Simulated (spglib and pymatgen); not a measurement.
**Cs₂S structure problem**

```cif
data_Cs8S4
_chemical_formula_sum 'Cs8 S4'
_space_group_name_H-M_alt 'Pnma'
_space_group_IT_number 62
_space_group_name_Hall '-P 2ac 2n'
_cell_length_a 8.67889
_cell_length_b 5.38962
_cell_length_c 10.50526
_cell_angle_alpha 90.000
_cell_angle_beta 90.000
_cell_angle_gamma 90.000
loop_
_space_group_symop_operation_xyz
  'x, y, z'
  '-x, -y, -z'
  '-x+1/2, -y, z+1/2'
  'x+1/2, y, -z+1/2'
  'x+1/2, -y+1/2, -z+1/2'
  '-x+1/2, y+1/2, z+1/2'
  '-x, y+1/2, -z'
  'x, -y+1/2, z'
loop_
_atom_site_label
_atom_site_type_symbol
_atom_site_symmetry_multiplicity
_atom_site_Wyckoff_symbol
_atom_site_fract_x
_atom_site_fract_y
_atom_site_fract_z
_atom_site_occupancy
Cs1 Cs 4 c 0.02421 0.25000 0.82888 1
Cs2 Cs 4 c 0.14485 0.25000 0.42591 1
S1 S 4 c 0.24530 0.25000 0.11089 1
```

Question: Compute the powder pattern for Mo Kα radiation (λ = 0.71073 Å).

Answer: Simulated powder pattern, Mo Kα, λ = 0.71073 Å (kinematic, ideal powder, no thermal factors, no anomalous dispersion; the 30 strongest lines at most, above 1 %, up to 2θ = 45°):

```json
[
 {"2θ (°)": "9.07", "d (Å)": "4.494", "I/Imax (%)": "13", "hkl": "(102)"},
 {"2θ (°)": "9.71", "d (Å)": "4.197", "I/Imax (%)": "17", "hkl": "(111)"},
 {"2θ (°)": "11.82", "d (Å)": "3.451", "I/Imax (%)": "100", "hkl": "(112)"},
 {"2θ (°)": "12.07", "d (Å)": "3.380", "I/Imax (%)": "46", "hkl": "(210)"},
 {"2θ (°)": "12.20", "d (Å)": "3.345", "I/Imax (%)": "14", "hkl": "(202)"},
 {"2θ (°)": "12.57", "d (Å)": "3.247", "I/Imax (%)": "30", "hkl": "(103)"},
 {"2θ (°)": "12.68", "d (Å)": "3.218", "I/Imax (%)": "61", "hkl": "(211)"},
 {"2θ (°)": "13.90", "d (Å)": "2.936", "I/Imax (%)": "33", "hkl": "(013)"},
 {"2θ (°)": "14.64", "d (Å)": "2.789", "I/Imax (%)": "26", "hkl": "(301)"},
 {"2θ (°)": "14.99", "d (Å)": "2.725", "I/Imax (%)": "16", "hkl": "(203)"},
 {"2θ (°)": "15.16", "d (Å)": "2.695", "I/Imax (%)": "40", "hkl": "(020)"},
 {"2θ (°)": "16.12", "d (Å)": "2.534", "I/Imax (%)": "12", "hkl": "(302)"},
 {"2θ (°)": "19.50", "d (Å)": "2.099", "I/Imax (%)": "8.0", "hkl": "(222)"},
 {"2θ (°)": "19.73", "d (Å)": "2.074", "I/Imax (%)": "21", "hkl": "(123)+(214)"},
 {"2θ (°)": "20.04", "d (Å)": "2.042", "I/Imax (%)": "7.7", "hkl": "(105)"},
 {"2θ (°)": "20.71", "d (Å)": "1.977", "I/Imax (%)": "12", "hkl": "(411)"},
 {"2θ (°)": "20.92", "d (Å)": "1.958", "I/Imax (%)": "13", "hkl": "(015)"},
 {"2θ (°)": "21.13", "d (Å)": "1.938", "I/Imax (%)": "19", "hkl": "(321)"},
 {"2θ (°)": "21.38", "d (Å)": "1.916", "I/Imax (%)": "12", "hkl": "(223)"},
 {"2θ (°)": "22.20", "d (Å)": "1.846", "I/Imax (%)": "9.4", "hkl": "(322)"},
 {"2θ (°)": "22.41", "d (Å)": "1.829", "I/Imax (%)": "31", "hkl": "(314)"},
 {"2θ (°)": "24.60", "d (Å)": "1.668", "I/Imax (%)": "18", "hkl": "(132)+(421)"},
 {"2θ (°)": "25.04", "d (Å)": "1.640", "I/Imax (%)": "9.4", "hkl": "(231)"},
 {"2θ (°)": "25.15", "d (Å)": "1.632", "I/Imax (%)": "15", "hkl": "(511)"},
 {"2θ (°)": "25.22", "d (Å)": "1.628", "I/Imax (%)": "7.9", "hkl": "(125)"},
 {"2θ (°)": "28.41", "d (Å)": "1.448", "I/Imax (%)": "7.3", "hkl": "(504)"},
 {"2θ (°)": "29.61", "d (Å)": "1.391", "I/Imax (%)": "7.8", "hkl": "(226)"},
 {"2θ (°)": "31.25", "d (Å)": "1.320", "I/Imax (%)": "11", "hkl": "(334)"},
 {"2θ (°)": "32.35", "d (Å)": "1.276", "I/Imax (%)": "9.8", "hkl": "(524)"},
 {"2θ (°)": "33.99", "d (Å)": "1.216", "I/Imax (%)": "7.0", "hkl": "(426)"}
]
```

Coordinates from mp-540703 of the Materials Project (computed, not measured). Analysis: spglib and pymatgen, 0.01 Å.
